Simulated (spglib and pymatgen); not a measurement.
Lu$_{2}$Ti$_{2}$O$_{7}$: cubic, a = 10.0431 Å, b = 10.0431 Å, c = 10.0431 Å, α = 90.00°, β = 90.00°, γ = 90.00°.

Task: Compute d for (001) and (131) and their interplanar angle.

Result: d(001) = 10.043 Å, d(131) = 3.028 Å, angle between normals 72.5°; both lie in the zone [-3 1 0].

Task: Compute d for (1 3 -1) and (0 3 -2) and their interplanar angle.

Result: d(1 3 -1) = 3.028 Å, d(0 3 -2) = 2.785 Å, angle between normals 23.1°; both lie in the zone [-3 2 3].

Task: Give the spacings of the planes (321) and (-2 1 1) and the angle between them.

Result: d(321) = 2.684 Å, d(-2 1 1) = 4.100 Å, angle between normals 109.1°; both lie in the zone [1 -5 7].

Structure: Materials Project mp-3200, relaxed with DFT. (spglib and pymatgen; tolerance 0.01 Å.)
